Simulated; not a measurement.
## Quick settings and what they miss: Pd3S (P1, 8 atoms in the cell)

Self-consistent single point.

```yaml
crystal:
  lattice:
    - [3.68436, -2.67524, 0.00000]
    - [3.68436, 2.67524, 0.00000]
    - [0.00000, 0.00000, 6.41634]
  atoms:
    - { symbol: Pd, position: [0.97022, 0.62203, 0.73003] }
    - { symbol: Pd, position: [0.99302, 0.36316, 0.24428] }
    - { symbol: Pd, position: [0.65609, 0.94366, 0.25365] }
    - { symbol: Pd, position: [0.34349, 0.06083, 0.75530] }
    - { symbol: Pd, position: [0.50539, 0.50005, 0.01220] }
    - { symbol: Pd, position: [0.48553, 0.53630, 0.49249] }
    - { symbol: S, position: [0.22271, 0.78370, 0.25855] }
    - { symbol: S, position: [0.82354, 0.19028, 0.75350] }
```

Method: PBEsol, harder PAW files (source: dft) made with PBE (plane waves).

Base settings: basis.ecutwfc = 600 eV; kpoints.mp_grid.grid = 6 6 4; hamiltonian.xc = pbesol; hamiltonian.pseudopotentials = {kind: paw, source: dft}; scf.occupations.method = methfessel_paxton; scf.occupations.width = 0.1 eV.

Tight run (finer mesh or higher cutoff; not a proven limit): basis.ecutwfc: 600 eV → 840 eV; kpoints.mp_grid.grid: 6 6 4 → 9 9 6; scf.convergence.dr2_threshold: default (1e-07 eV) → 1e-09 eV. It gave Fermi level (on the code's own zero) 15.56 eV; pressure 1.01 GPa; largest force (vector length) 4.149 eV/Å.

Quick runs, as changes from the base:
- A: basis.ecutwfc: 600 eV → 480 eV; kpoints.mp_grid.grid: 6 6 4 → 2 2 2; scf.occupations.method: methfessel_paxton → gaussian; scf.occupations.width: 0.1 eV → 0.5 eV
- B: basis.ecutwfc: 600 eV → 360 eV; kpoints.mp_grid.grid: 6 6 4 → 6 6 6; hamiltonian.xc: pbesol → lda; scf.occupations.method: methfessel_paxton → fermi_dirac; scf.occupations.width: 0.1 eV → 0.5 eV [LDA (PW92)]
- C: basis.ecutwfc: 600 eV → 480 eV; kpoints.mp_grid.grid: 6 6 4 → 6 6 6; hamiltonian.xc: pbesol → lda; scf.occupations.method: methfessel_paxton → fermi_dirac; scf.occupations.width: 0.1 eV → 0.136 eV [LDA (PW92)]
- D: kpoints.mp_grid.grid: 6 6 4 → 4 4 4; scf.occupations.method: methfessel_paxton → fermi_dirac; scf.occupations.width: 0.1 eV → 0.2 eV
- E: basis.ecutwfc: 600 eV → 420 eV; kpoints.mp_grid.grid: 6 6 4 → 4 4 4; scf.convergence.dr2_threshold: default (1e-07 eV) → 0.001 eV

Energies are extrapolated to zero smearing width, which holds to low order in the width alone.

Dashes: time of A, D, E, under 30 s; energy of B, C, another energy zero.

† marks runs with another functional, U, potentials or spin treatment: their distance from the tight run is not a convergence error alone.

The count of work is k-points × plane waves × bands × iterations; it is no time. Core times come from one kind of shared machine and are given to one figure; runs under 30 s give none.

Pressures in the table are the program's without its Pulay estimate, at a fixed set of plane waves; the tight run's value above holds the estimate.

The starting cell comes from a database of computed structures (which also holds hypothetical and non-ambient phases and stackings), without a prior relaxation at this level. Its atoms were displaced at random from the sites of space group no. 63. Spin polarisation is off. In the base run, forces exceed 1 eV/Å.

```tsv
run	energy less tight (meV/atom)	pressure less tight (GPa)	largest miss in a force vector (eV/Å)	count of work / tight	core time / tight (rough)
A	95.1	-3.90	0.535	0.012	–
B†	–	-103.36	0.758	0.11	0.10
C†	–	-9.30	0.237	0.15	0.1
D	2.1	0.54	0.125	0.076	–
E	285.4	-24.91	0.062	0.026	–
```

Among the runs at the tight run's level, the energy misses run from 2.1 to 285.4 meV/atom.

Keys are those of the program.
